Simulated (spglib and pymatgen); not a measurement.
## TiVP: a form to analyse

Space group Pnma (No. 62); a = 6.332 Å, b = 3.348 Å, c = 7.633 Å, α = 90.00°, β = 90.00°, γ = 90.00°

```json
[
 {"atom": "Ti", "site": "4c", "symmetry": ".m.", "x": "0.0435", "y": "0.2500", "z": "0.6675"},
 {"atom": "V", "site": "4c", "symmetry": ".m.", "x": "0.1333", "y": "0.2500", "z": "0.0590"},
 {"atom": "P", "site": "4c", "symmetry": ".m.", "x": "0.2538", "y": "0.2500", "z": "0.3599"}
]
```

Task: List the strongest reflections for Cu Kα radiation (λ = 1.54184 Å).

Result: Simulated powder pattern, Cu Kα, λ = 1.54184 Å (kinematic, ideal powder, no thermal factors, no anomalous dispersion; the 30 strongest lines at most, above 1 %, up to 2θ = 90°):

```json
[
 {"2θ (°)": "18.20", "d (Å)": "4.873", "I/Imax (%)": "7.8", "hkl": "(101)"},
 {"2θ (°)": "36.89", "d (Å)": "2.437", "I/Imax (%)": "5.1", "hkl": "(202)"},
 {"2θ (°)": "38.12", "d (Å)": "2.361", "I/Imax (%)": "47", "hkl": "(103)"},
 {"2θ (°)": "38.49", "d (Å)": "2.339", "I/Imax (%)": "100", "hkl": "(112)"},
 {"2θ (°)": "39.16", "d (Å)": "2.300", "I/Imax (%)": "65", "hkl": "(210)"},
 {"2θ (°)": "40.98", "d (Å)": "2.202", "I/Imax (%)": "77", "hkl": "(211)"},
 {"2θ (°)": "44.54", "d (Å)": "2.034", "I/Imax (%)": "25", "hkl": "(301)"},
 {"2θ (°)": "44.74", "d (Å)": "2.026", "I/Imax (%)": "29", "hkl": "(013)"},
 {"2θ (°)": "45.75", "d (Å)": "1.983", "I/Imax (%)": "15", "hkl": "(203)"},
 {"2θ (°)": "46.07", "d (Å)": "1.970", "I/Imax (%)": "8.8", "hkl": "(212)"},
 {"2θ (°)": "47.10", "d (Å)": "1.929", "I/Imax (%)": "43", "hkl": "(113)"},
 {"2θ (°)": "47.65", "d (Å)": "1.908", "I/Imax (%)": "7.1", "hkl": "(004)"},
 {"2θ (°)": "49.34", "d (Å)": "1.847", "I/Imax (%)": "37", "hkl": "(302)"},
 {"2θ (°)": "49.91", "d (Å)": "1.827", "I/Imax (%)": "7.8", "hkl": "(104)"},
 {"2θ (°)": "52.65", "d (Å)": "1.738", "I/Imax (%)": "8.4", "hkl": "(311)"},
 {"2θ (°)": "54.84", "d (Å)": "1.674", "I/Imax (%)": "34", "hkl": "(020)"},
 {"2θ (°)": "59.66", "d (Å)": "1.550", "I/Imax (%)": "4.5", "hkl": "(401)"},
 {"2θ (°)": "63.64", "d (Å)": "1.462", "I/Imax (%)": "7.0", "hkl": "(402)"},
 {"2θ (°)": "67.42", "d (Å)": "1.389", "I/Imax (%)": "6.9", "hkl": "(015)"},
 {"2θ (°)": "68.20", "d (Å)": "1.375", "I/Imax (%)": "9.8", "hkl": "(205)"},
 {"2θ (°)": "68.74", "d (Å)": "1.366", "I/Imax (%)": "14", "hkl": "(123)"},
 {"2θ (°)": "72.50", "d (Å)": "1.304", "I/Imax (%)": "15", "hkl": "(314)"},
 {"2θ (°)": "73.23", "d (Å)": "1.293", "I/Imax (%)": "9.6", "hkl": "(321)"},
 {"2θ (°)": "74.12", "d (Å)": "1.279", "I/Imax (%)": "5.9", "hkl": "(223)"},
 {"2θ (°)": "74.61", "d (Å)": "1.272", "I/Imax (%)": "11", "hkl": "(215)"},
 {"2θ (°)": "76.35", "d (Å)": "1.247", "I/Imax (%)": "6.7", "hkl": "(106)+(413)"},
 {"2θ (°)": "76.86", "d (Å)": "1.240", "I/Imax (%)": "18", "hkl": "(322)"},
 {"2θ (°)": "77.31", "d (Å)": "1.234", "I/Imax (%)": "3.9", "hkl": "(124)"},
 {"2θ (°)": "82.40", "d (Å)": "1.170", "I/Imax (%)": "16", "hkl": "(511)"},
 {"2θ (°)": "88.87", "d (Å)": "1.101", "I/Imax (%)": "5.3", "hkl": "(422)"}
]
```

The structure is the DFT-relaxed one (GGA, GGA+U or r2SCAN) of Materials Project entry mp-1208170. Analysis: spglib and pymatgen, 0.01 Å.
